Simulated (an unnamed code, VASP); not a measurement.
# SnTeSe (2H SnSeTe monolayer): VASP beside the unnamed code, part 2 of 2

One calculation is typed for both programs; each brings its own data sets. How far apart do they land? Of the first pair: The structure shown is the start of the unnamed-code relaxation below; VASP solves that cell, so the two are compared at the walk's first step.

VASP 6.6.1 and the unnamed code.

So far: Starting point; the unnamed code: relaxation, PBE; VASP: single point, PBE, start cell, pair 1.

## (3) VASP: single point, PBE, start cell, pair 1 (continued)

Level of this step: PBE; plane waves and PAW (Sn_d, Se, Te) (VASP).

Numbers of over 12 decimals in the logs are rounded to 6 here.

OUTCAR, selected parts (step 3):

```text
ion  position               nearest neighbor table
   1  0.000  0.000  0.516-   2 2.73   2 2.73   2 2.73   3 3.26   3 3.26   3 3.26
   2  0.333  0.667  0.617-   1 2.73   1 2.73   1 2.73
   3  0.333  0.667  0.367-   1 3.26   1 3.26   1 3.26

  LATTYP: Found a hexagonal cell.
 ALAT       =     3.7418980000
 C/A-ratio  =     4.4015096082

 Subroutine GETGRP returns: Found  6 space group operations
 (whereof  6 operations were pure point group operations)

The static configuration has the point symmetry C_3v.

 Found      8 irreducible k-points:

   k-points           NKPTS =      8   k-points in BZ     NKDIM =      8   number of bands    NBANDS=     19

   dimension x,y,z NGX =    24 NGY =   24 NGZ =  108
   dimension x,y,z NGXF=    48 NGYF=   48 NGZF=  216

   ENCUT  =  400.0 eV  29.40 Ry    5.42 a.u.   6.10  6.10 26.86*2*pi/ulx,y,z

   NELECT =      26.0000    total number of electrons

 k-points in reciprocal lattice and weights: Automatic mesh
   0.00000000  0.00000000  0.00000000       0.020
   0.14285714  0.00000000  0.00000000       0.122
   0.28571429  0.00000000  0.00000000       0.122
   0.42857143  0.00000000  0.00000000       0.122
   0.14285714  0.14285714  0.00000000       0.122
   0.28571429  0.14285714  0.00000000       0.245
   0.42857143  0.14285714  0.00000000       0.122
   0.28571429  0.28571429  0.00000000       0.122

 average (electrostatic) potential at core
       1-107.6617       2 -58.7582       3 -94.9155

 E-fermi :  -0.5107

 k-point     1 :       0.0000    0.0000    0.0000
  band No.  band energies     occupation
    ...
      7     -12.0836      2.00000
      8      -7.6140      2.00000
      9      -3.2234      2.00000
     10      -1.2521      2.00000
     11      -1.2521      2.00000
     12      -0.2286      0.00707
     13       0.7918      0.00000
     14       0.7918      0.00000
     15       2.7401      0.00000
     16       3.7659      0.00000
    ...

 k-point     2 :       0.1429    0.0000    0.0000
  band No.  band energies     occupation
    ...
      8      -7.4975      2.00000
      9      -3.1082      2.00000
     10      -2.5410      2.00000
     11      -1.5568      2.00000
     12      -0.7820      1.99124
     13       0.3687      0.00000
     14       0.4523      0.00000
     15       2.6636      0.00000
     16       3.5766      0.00000
     17       3.9540      0.00000
    ...

 k-point     3 :       0.2857    0.0000    0.0000
  band No.  band energies     occupation
    ...
      8      -7.3703      2.00000
      9      -4.1983      2.00000
     10      -3.1264      2.00000
     11      -2.1892      2.00000
     12      -2.1255      2.00000
     13      -0.1965      0.00373
     14      -0.1370      0.00113
     15       1.6621      0.00000
     16       3.7118      0.00000
     17       3.9298      0.00000
    ...

  Total        0.2251318      0.2251318     -0.3836319      0.0000000      0.0000000      0.0000000
  in kB        1.8060894      1.8060897     -3.0776355      0.0000000      0.0000000      0.0000000
  external PRESSURE =       0.1781812 kB  Pullay stress =       0.0000000 kB

  energy-cutoff  :      400.00
  volume of cell :      199.71
      direct lattice vectors                 reciprocal lattice vectors
     3.741898000  0.000000000  0.000000000     0.267244056  0.154293415  0.000000000
    -1.870949000  3.240579000  0.000000000     0.000000000  0.308586830  0.000000000
     0.000000000  0.000000000 16.470000000     0.000000000  0.000000000  0.060716454

 POSITION                                       TOTAL-FORCE (eV/Angst)
 -----------------------------------------------------------------------------------
      0.00000      0.00000      8.49263        -0.000000     -0.000000     -0.192058
     -0.00000      2.16039     10.16069         0.000000      0.000000      0.026917
     -0.00000      2.16039      6.05167        -0.000000      0.000000      0.165141
 -----------------------------------------------------------------------------------
    total drift:                                0.000000      0.000001     -0.001138

  FREE ENERGIE OF THE ION-ELECTRON SYSTEM (eV)
  ---------------------------------------------------
  free  energy   TOTEN  =       -10.4249410666 eV

  energy  without entropy=      -10.3948951831  energy(sigma->0) =      -10.40991812

 total charge
# of ion       s       p       d       tot
------------------------------------------
    1        1.238   0.877  10.024  12.139
    2        1.486   2.282   0.028   3.797
    3        1.423   1.799   0.022   3.244
--------------------------------------------------
tot          4.147   4.958  10.074  19.179

[... 3 further parts left out ...]
```

## (4) Differences

Known differences besides the potentials themselves: the data sets hold 46 valence electrons in the unnamed code (on its PAW soft_1 files) and 26 in VASP; the cutoff is 420 eV in the unnamed code and 400 eV in VASP. Total energies have different zeros and are not compared.

Forces (eV/Å; atoms numbered as in POSCAR):

```csv
atom,"unnamed code x, y, z","VASP x, y, z"
Sn1,"0.000, 0.000, -0.172","0.000, 0.000, -0.192"
Se2,"0.000, 0.000, 0.008","0.000, 0.000, 0.027"
Te3,"0.000, 0.000, 0.165","0.000, 0.000, 0.165"
```

The forces differ by 9.1 meV/Å r.m.s., which is 10.8 % of the r.m.s. force of 0.085 eV/Å (both taken over all components). Where the cell holds vacuum, a pressure given here is an average over it and none of the material.

## (5) the unnamed code: relaxation, PBE

This run makes the geometry at which the two programs are then compared.

The structure compared here is the end of the unnamed-code relaxation.

This is the run of step 2 again, met here at its other cell.

## (6) VASP: single point, PBE, cell relaxed in part, pair 2

The same cell, functional, mesh and smearing now go to VASP, with its own data sets.

The input, INCAR:

```
SYSTEM = SnTeSe
PREC = Accurate
ENCUT = 500
EDIFF = 1E-06
NELM = 120
ISMEAR = -1
SIGMA = 0.05
LREAL = .FALSE.
ALGO = Normal
GGA = PE
NBANDS = 19
LORBIT = 11
LWAVE = .FALSE.
LCHARG = .FALSE.
ISIF = 2
LASPH = .TRUE.
GGA_COMPAT = .FALSE.
```

The input, POSCAR:

```
SnTeSe
1.0
    3.7994231326      0.0000000000      0.0000000000
   -1.8997115663      3.2903969525      0.0000000000
    0.0000000000      0.0000000000     16.4700000000
Sn Se Te
1 1 1
Direct
    0.0000000000      0.0000000000      0.5115191966
    0.3333333333      0.6666666667      0.6129728283
    0.3333333333      0.6666666667      0.3755079751
```

The input, KPOINTS:

```
Automatic mesh
0
Gamma
7 7 1
0 0 0
```

The projector-augmented-wave data sets are Sn_d, Se and Te (PBE family, release 64).

Command:

```
$ mpirun -np 1 vasp_std
```

Log:

```text
[... set-up lines as in an earlier step ...]
 entering main loop
       N       E                     dE             d eps       ncg     rms          rms(c)
DAV:   1     0.169881830198E+03    0.16988E+03   -0.11127E+04   328   0.113E+03
DAV:   2     0.702815575870E+01   -0.16285E+03   -0.15961E+03   366   0.244E+02
DAV:   3    -0.100837852799E+02   -0.17112E+02   -0.16971E+02   410   0.933E+01
DAV:   4    -0.106298017406E+02   -0.54602E+00   -0.54522E+00   397   0.181E+01
[...]
DAV:  18    -0.104446606477E+02   -0.85596E-05   -0.12792E-07   307   0.183E-03    0.709E-04
DAV:  19    -0.104446642797E+02   -0.36320E-05   -0.74242E-08   291   0.127E-03    0.264E-04
DAV:  20    -0.104446651287E+02   -0.84907E-06   -0.18032E-08   283   0.573E-04
   1 F= -.10444665E+02 E0= -.10435735E+02  d E =-.178604E-01
```

OUTCAR, selected parts (step 6):

```text
  Total        0.0264155      0.0264155      0.0183926      0.0000000     -0.0000000      0.0000000
  in kB        0.2055463      0.2055463      0.1431183      0.0000000     -0.0000000      0.0000000
  external PRESSURE =       0.1847370 kB  Pullay stress =       0.0000000 kB

 POSITION                                       TOTAL-FORCE (eV/Angst)
 -----------------------------------------------------------------------------------
      0.00000      0.00000      8.42472        -0.000000      0.000000     -0.016294
     -0.00000      2.19360     10.09566         0.000000     -0.000000      0.017123
     -0.00000      2.19360      6.18462        -0.000000      0.000000     -0.000828
 -----------------------------------------------------------------------------------
    total drift:                                0.000000      0.000000     -0.000526

  FREE ENERGIE OF THE ION-ELECTRON SYSTEM (eV)
  ---------------------------------------------------
  free  energy   TOTEN  =       -10.4446651287 eV

  energy  without entropy=      -10.4268046952  energy(sigma->0) =      -10.43573491

[... 1 part as in an earlier step ...]

[... 2 further parts left out ...]
[key lines of the parts left out:]
E-fermi :  -0.7921
```

## (7) Differences

What differs besides the data sets and the points named for the pairs above, as far as they apply: the data sets hold 46 valence electrons in the unnamed code (on its PAW soft_1 files) and 26 in VASP; the cutoff is 420 eV in the unnamed code and 500 eV in VASP; the unnamed code's pressure holds a Pulay correction, VASP's none. Total energies have different zeros and are not compared.

The two programs side by side:

```csv
quantity,unnamed code,VASP,difference
pressure (GPa),0.01,0.02,-0.01
```

The largest component of a force difference here is 15 meV/Å. Where the cell holds vacuum, a pressure given here is an average over it and none of the material.

## (8) Outcome

```
r.m.s. force difference (single point, PBE, start cell, pair 1)           : 9.1 meV/Å
difference in pressure (single point, PBE, cell relaxed in part, pair 2)  : -0.0061 GPa
r.m.s. force difference (single point, PBE, cell relaxed in part, pair 2) : 7.0 meV/Å
```

**Reading.** The r.m.s. force difference is 9.1 meV/Å (single point, PBE, start cell, pair 1), within the 12 meV/Å picked in this series as the mark of a large difference. The data sets hold unlike numbers of valence electrons (46 in the unnamed code and 26 in VASP), so part of the differences may come from the potentials. How closely two codes agree says nothing of how well the functional describes the real material.

[Lines on the potential files, build, host, timing and source positions are cut from VASP's logs without a mark.]

[Logs are printed without paths, hosts, clocks, repeated set-up lines and the standing remarks that a program may print on its own settings, such as how far it seeks lower states.]

[Hosts, paths, dates, database ids (printed as entryN), source tags and the programs' standing remarks are cut or masked in the printed files.]

[VASP runs that did not converge can be left out without a line of their own.]
